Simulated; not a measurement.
Band structure of Na₃PS₄ (P1, 8 atoms in the cell).

```
CELL_PARAMETERS angstrom
     -3.47334     3.47334     3.47334
      3.47334    -3.47334     3.47334
      3.47334     3.47334    -3.47334
ATOMIC_POSITIONS crystal
  Na 0.98610 0.48814 0.50804
  Na 0.49794 0.00764 0.50636
  Na 0.50050 0.51108 0.99519
  P  0.01069 0.00474 0.01483
  S  0.35111 0.00398 0.00125
  S  0.98463 0.98285 0.33085
  S  0.01113 0.34583 0.98462
  S  0.65788 0.65576 0.65886
```

Method of the run: LDA (PW92), PAW files made with PBE (plane waves).

Settings: kpoints.mp_grid.grid = 3 3 3; hamiltonian.xc = lda; hamiltonian.pseudopotentials = {kind: paw} (the program's default PAW files); scf.occupations.method = fixed; kpoints.band_path.npoints = 8.

The starting cell comes from a database of computed structures (which also holds hypothetical and non-ambient phases and stackings), without a prior relaxation at this level. Its atoms were displaced at random from the sites of space group no. 217.

Problem. Predict the gap along the standard path and the places of the band edges.

Solution. The gap along the path is 1.87 eV, direct at H to within 0.01 eV.

Levels in eV from the top of the valence band on the path, bands 25 to 32:
```tsv
point	25	26	27	28	29	30	31	32
Γ	-1.48	-1.12	-0.90	-0.79	2.57	4.23	4.44	4.51
H	-2.15	-0.14	-0.08	0.00	1.87	3.66	3.90	4.35
N	-1.49	-1.05	-0.73	-0.49	2.90	3.27	3.99	4.02
P	-1.66	-0.94	-0.86	-0.82	2.67	3.14	3.27	3.71
```

Keys are those of the program.
